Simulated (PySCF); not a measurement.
Gas-phase reaction: 2 PH2 + 4 H2O → 2 HPO2 + 5 H2

Energies from PySCF, thermal terms from the rigid-rotor harmonic-oscillator model, ideal gas at 1 bar. † marks an energy on the PBE0/def2-TZVP geometry and frequencies; other levels use their own. MP2 and CCSD(T) freeze the core. 6-31G* has spherical d functions here. Open shells (unrestricted): PH2 (multiplicity 2); the rest are closed-shell singlets. B3LYP is the form with VWN-RPA correlation. PH2, HPO2: computed as isolated molecules; such fragments, hydroxides, amides, oligomers or adducts are transient or little studied in the gas. MP2 isn't extrapolated to the basis-set limit; its ΔH°(298 K) is -144.2 kJ in def2-SVP and -236.9 kJ in def2-TZVPP. CCSD(T) isn't extrapolated to the basis-set limit; its ΔH°(298 K) is -106.9 kJ in def2-SVP and -196.3 kJ in def2-TZVPP. The harmonic model lacks anharmonicity and excited electronic states, which grow with temperature; levels with a mode under 35 cm⁻¹ are left out. Internal rotation in HPO2 is treated as a harmonic vibration of one conformer, which makes the entropy rough.

```
level                ΔE electronic, kJ  ΔH°(298 K), kJ  ΔS°(298 K), J/K  ΔG°(1000 K), kJ
-------------------  -----------------  --------------  ---------------  ---------------
B3LYP/6-31G*                      -210            -271               -5             -291
CCSD(T)/def2-SVP†                  -43            -107               -5             -126
CCSD(T)/def2-TZVPP†               -132            -196               -5             -215
HF/def2-TZVP†                      -14             -78               -5              -97
MP2/def2-SVP†                      -80            -144               -5             -163
MP2/def2-TZVPP†                   -173            -237               -5             -256
PBE/def2-TZVP†                    -185            -249               -5             -268
PBE0/def2-SVP†                     -32             -95               -5             -114
PBE0/def2-TZVP                    -123            -187               -5             -206
LDA/def2-TZVP†                    -195            -259               -5             -278
ωB97M-V/def2-TZVP†                -201            -265               -5             -284
```
ΔH° is lowest at B3LYP/6-31G* and highest at HF/def2-TZVP†. No reference value is set beside these.
